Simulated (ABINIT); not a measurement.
ABINIT run on Pb (Fm-3m, 1 atom in the cell): self-consistent single point

Method: PBE, norm-conserving pseudopotentials (PseudoDojo nc-sr-05 PBE standard) (plane waves; ABINIT).

The input file:

```
# Pb, PseudoDojo nc-sr-05 PBE standard
pp_dirpath "./"
pseudos "Pb.upf"
acell 3.4896780312 3.4896780312 3.4896780312 Angstrom
rprim
         0.0000000000    0.7071067812    0.7071067812
         0.7071067812    0.0000000000    0.7071067812
         0.7071067812    0.7071067812    0.0000000000
natom 1
ntypat 1
znucl 82
typat 1
xred    0.0000000000    0.0000000000    0.0000000000
ecut 844 eV
ixc 11
occopt 7
tsmear 0.1 eV
nband 12
kptopt 1
ngkpt 8 8 8
nshiftk 1
shiftk 0 0 0
nstep 60
toldfe 1.0e-09
prtwf 0
prtden 0
enunit 2
```

Output, abridged:

```
 Symmetries : space group Fm -3 m (#225); Bravais cF (face-center cubic)

 -outvars: echo values of preprocessed input variables --------
            acell      6.5945357709E+00  6.5945357709E+00  6.5945357709E+00 Bohr
             ecut      3.10164306E+01 Hartree
           enunit           2
              ixc          11
         kptrlatt        8    0    0      0    8    0      0    0    8
          kptrlen      5.27562862E+01
            natom           1
            nband          12
            ngfft          36      36      36
             nkpt          29
            nstep          60
             nsym          48
           ntypat           1
           occopt           7
            rprim      0.0000000000E+00  7.0710678120E-01  7.0710678120E-01
                       7.0710678120E-01  0.0000000000E+00  7.0710678120E-01
                       7.0710678120E-01  7.0710678120E-01  0.0000000000E+00
          spgroup         225
           toldfe      1.00000000E-09 Hartree
           tsmear      3.67493254E-03 Hartree
            typat      1
            znucl       82.00000

== DATASET  1 ==================================================================

 Exchange-correlation functional for the present dataset will be:
  GGA: Perdew-Burke-Ernzerhof functional - ixc=11
 Citation for XC functional:
  J.P.Perdew, K.Burke, M.Ernzerhof, PRL 77, 3865 (1996)

 Real(R)+Recip(G) space primitive vectors, cartesian coordinates (Bohr,Bohr^-1):
 R(1)=  0.0000000  4.6630410  4.6630410  G(1)= -0.1072262  0.1072262  0.1072262
 R(2)=  4.6630410  0.0000000  4.6630410  G(2)=  0.1072262 -0.1072262  0.1072262
 R(3)=  4.6630410  4.6630410  0.0000000  G(3)=  0.1072262  0.1072262 -0.1072262
 Unit cell volume ucvol=  2.0278587E+02 bohr^3
 Angles (23,13,12)=  6.00000000E+01  6.00000000E+01  6.00000000E+01 degrees

 getcut: wavevector=  0.0000  0.0000  0.0000  ngfft=  36  36  36
         ecut(hartree)=     31.016   => boxcut(ratio)=   2.17750

12 -101130 3 -1 1692                          pspcod,pspxc,lmax,lloc,mmax
     nproj     3     2     2     1

   5.13254537E+02                                ecore*ucvol(ha*bohr**3)

_setup2: Arith. and geom. avg. npw (full set) are    1672.814    1672.798

--- !BeginCycle
solver: {iscf: 7, nstep: 60, nline: 4, wfoptalg: 0, }
tolerances: {toldfe: 1.00E-09, }
...

     iter   Etot(hartree)      deltaE(h)  residm     vres2
 ETOT  1  -69.820011376423    -6.982E+01 3.374E-01 7.026E-01
 ETOT  2  -69.884949549020    -6.494E-02 3.139E-03 4.639E-01
 ETOT  3  -69.885003069544    -5.352E-05 2.430E-03 8.456E-03
 ETOT  4  -69.885003416677    -3.471E-07 1.811E-03 1.014E-02
 ETOT  5  -69.885004684264    -1.268E-06 1.274E-03 6.280E-05
 ETOT  6  -69.885004689628    -5.364E-09 9.430E-04 2.933E-06
 ETOT  7  -69.885004690010    -3.824E-10 4.505E-04 5.598E-08
 ETOT  8  -69.885004690015    -4.206E-12 3.074E-04 5.728E-10

 At SCF step    8, etot is converged :
  for the second time, diff in etot=  4.206E-12 < toldfe=  1.000E-09

 Cartesian components of stress tensor (hartree/bohr^3)
  sigma(1 1)= -1.00918486E-04  sigma(3 2)=  0.00000000E+00
  sigma(2 2)= -1.00918486E-04  sigma(3 1)=  0.00000000E+00
  sigma(3 3)= -1.00918486E-04  sigma(2 1)=  0.00000000E+00

 ----iterations are completed or convergence reached----

 reduced coordinates (array xred) for    1 atoms
       0.000000000000      0.000000000000      0.000000000000
 cartesian forces (eV/Angstrom) at end:
    1     -0.00000000000000    -0.00000000000000    -0.00000000000000
 frms,max,avg= 0.0000000E+00 0.0000000E+00   0.000E+00  0.000E+00  0.000E+00 e/A
 length scales=  6.594535770916  6.594535770916  6.594535770916 bohr
              =  3.489678031200  3.489678031200  3.489678031200 angstroms
 Fermi (or HOMO) energy (hartree) =   0.24292   Average Vxc (hartree)=  -0.38758
 Eigenvalues (hartree) for nkpt=  29  k points:
 kpt#   1, nband= 12, wtk=  0.00195, kpt=  0.0000  0.0000  0.0000 (reduced coord)
  -0.38381   -0.38381   -0.38381   -0.37856   -0.37856   -0.18993    0.51891    0.51891
   0.51891    0.60333    0.66505    0.70564
      occupation numbers for kpt#   1
   2.00000    2.00000    2.00000    2.00000    2.00000    2.00000    0.00000    0.00000
   0.00000    0.00000    0.00000    0.00000
 prteigrs : prtvol=0 or 1, do not print more k-points.

 Fermi (or HOMO) energy (eV) =   6.61029   Average Vxc (eV)= -10.54655
 Eigenvalues (   eV  ) for nkpt=  29  k points:
 kpt#   1, nband= 12, wtk=  0.00195, kpt=  0.0000  0.0000  0.0000 (reduced coord)
 -10.44414  -10.44414  -10.44414  -10.30124  -10.30124   -5.16824   14.12029   14.12029
  14.12029   16.41735   18.09680   19.20154
 prteigrs : prtvol=0 or 1, do not print more k-points.

--- !EnergyTerms
comment             : Components of total free energy in Hartree
kinetic             :  3.45119449564697E+01
hartree             :  1.24737128213453E+01
xc                  : -1.95216498353138E+01
Ewald energy        : -4.81784834058324E+01
psp_core            :  2.53101727625968E+00
local_psp           : -4.14858901545282E+01
non_local_psp       : -1.02156172580711E+01
internal            : -6.98849655996708E+01
'-kT*entropy'       : -3.90903437388255E-05
total_energy        : -6.98850046900146E+01
total_energy_eV     : -1.90166768867789E+03
band_energy         : -3.57961046414030E+00
...

-Cartesian components of stress tensor (GPa)         [Pressure=  2.9691E+00 GPa]
- sigma(1 1)= -2.96912385E+00  sigma(3 2)=  0.00000000E+00
- sigma(2 2)= -2.96912385E+00  sigma(3 1)=  0.00000000E+00
- sigma(3 3)= -2.96912385E+00  sigma(2 1)=  0.00000000E+00

 Calculation completed.
```

The run converged in 8 iterations.

The starting cell has typed, rounded lattice constants, without a prior relaxation at this level. Its lattice was rescaled by up to half a per cent.
